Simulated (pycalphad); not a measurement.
CALPHAD calculation (pycalphad, COST 507 light-alloy database (1999)), 1 atm. No gas phase is included, though pure Al would boil below 3050 K. The data set is of 1999 and partly superseded. Diffusion is slow at the low end, where real alloys seldom reach equilibrium.

Molar enthalpy of W-88.5Al (at.%) in equilibrium (SER reference):

```json
[
 {"T (K)": "3050", "H (kJ/mol)": "94.66", "phases": "LIQUID"},
 {"T (K)": "2900", "H (kJ/mol)": "89.73", "phases": "LIQUID"},
 {"T (K)": "2750", "H (kJ/mol)": "84.84", "phases": "LIQUID"},
 {"T (K)": "2600", "H (kJ/mol)": "79.97", "phases": "LIQUID"},
 {"T (K)": "2450", "H (kJ/mol)": "75.13", "phases": "LIQUID"},
 {"T (K)": "2300", "H (kJ/mol)": "70.31", "phases": "LIQUID"},
 {"T (K)": "2150", "H (kJ/mol)": "65.52", "phases": "LIQUID"},
 {"T (K)": "2000", "H (kJ/mol)": "60.74", "phases": "LIQUID"},
 {"T (K)": "1850", "H (kJ/mol)": "55.98", "phases": "LIQUID"},
 {"T (K)": "1700", "H (kJ/mol)": "51.24", "phases": "LIQUID"},
 {"T (K)": "1650", "H (kJ/mol)": "49.66", "phases": "LIQUID"},
 {"T (K)": "1600", "H (kJ/mol)": "48.09", "phases": "LIQUID"},
 {"T (K)": "1550", "H (kJ/mol)": "39.15", "phases": "LIQUID + AL4W"},
 {"T (K)": "1400", "H (kJ/mol)": "31.41", "phases": "AL4W + LIQUID"},
 {"T (K)": "1250", "H (kJ/mol)": "26.11", "phases": "AL4W + LIQUID"},
 {"T (K)": "1050", "H (kJ/mol)": "18.28", "phases": "AL5W + LIQUID"},
 {"T (K)": "950", "H (kJ/mol)": "11.58", "phases": "AL12W + AL5W"},
 {"T (K)": "900", "H (kJ/mol)": "9.94", "phases": "AL12W + AL5W"},
 {"T (K)": "750", "H (kJ/mol)": "5.31", "phases": "AL12W + AL5W"},
 {"T (K)": "600", "H (kJ/mol)": "1.01", "phases": "AL12W + AL5W"}
]
```

Cooling from 1600 K to 950 K, across the freezing range, releases 36.5 kJ/mol, or 811 J/g. The slope is 32 J/(mol K) in the liquid and 33 J/(mol K) just below the solidus, where it includes any heat of precipitation. Liquidus 1598 K, solidus 969 K. Changes were sought between steps of 50 K, so a narrower field can be missed.

Database names, with the compositions (at.%) that they take in these runs: AL4W: Al 80 W 20; AL5W: Al 83 W 17; AL12W: Al 92 W 8.
